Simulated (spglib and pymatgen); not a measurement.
Simulated powder pattern, Co Kα, λ = 1.79026 Å (kinematic, ideal powder, no thermal factors, no anomalous dispersion; the 14 strongest lines at most, above 1 %, up to 2θ = 90°):

| 2θ (°) | I/Imax (%) |
|---|---|
| 26.12 | 100 |
| 27.48 | 67 |
| 30.70 | 34 |
| 30.91 | 44 |
| 31.22 | 93 |
| 31.67 | 58 |
| 32.51 | 24 |
| 36.33 | 47 |
| 36.71 | 31 |
| 37.56 | 19 |
| 44.69 | 39 |
| 49.25 | 20 |
| 52.63 | 24 |
| 56.71 | 24 |

Problem. Which structure gives this pattern?
A. CsGaS3, P2₁/c (No. 14), a = 7.6569 Å, b = 12.6418 Å, c = 6.4674 Å, α = γ = 90.00°, β = 107.63°
B. FeSO4, Pnma (No. 62), a = 8.7036 Å, b = 6.7473 Å, c = 4.7824 Å, α = β = γ = 90.00°
C. Na6FeS4, P6₃mc (No. 186), a = b = 8.9466 Å, c = 6.9474 Å, α = β = 90.00°, γ = 120.00°
D. Cs3FeS3, Cmce (No. 64), a = 19.6829 Å, b = 7.3244 Å, c = 13.5262 Å, α = β = γ = 90.00°

Solution. D, Cs3FeS3, Cmce (No. 64), a = 19.6829 Å, b = 7.3244 Å, c = 13.5262 Å, α = β = γ = 90.00°

Other candidates: FeSO4, DFT-relaxed, Materials Project mp-19254; CsGaS3, DFT-relaxed, Materials Project mp-562726; Na6FeS4, DFT-relaxed, Materials Project mp-9266.

Structure: Materials Project mp-1193282, relaxed with DFT. Worked out with spglib and pymatgen to 0.01 Å.
